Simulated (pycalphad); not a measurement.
Phase fractions of Al-0.66Li-6.93Mg (at.%)

CALPHAD calculation (pycalphad, COST 507 light-alloy database (1999)), 1 atm. The data set is of 1999 and partly superseded. Phase fractions are per mole of atoms. Diffusion is slow at the low end, where real alloys seldom reach equilibrium.

| T (K) | liquid | fcc | ALMG_BETA | ALLI |
|---|---|---|---|---|
| 925 | 1.000 | - | - | - |
| 875 | 0.359 | 0.641 | - | - |
| 825 | - | 1.000 | - | - |
| 550 | - | … | … | - |
| 500 | - | 0.932 | 0.068 | - |
| 450 | - | … | … | - |
| 400 | - | 0.864 | 0.136 | - |
| 350 | - | 0.840 | 0.155 | 0.005 |

Q: Complete the blanks.

A: 
- 550, fcc: 0.987
- 550, ALMG_BETA: 0.013
- 450, fcc: 0.892
- 450, ALMG_BETA: 0.108

Database names, with the compositions (at.%) that they take in these runs: ALMG_BETA: Al 61 Mg 39; ALLI: Al 52 Li 48.
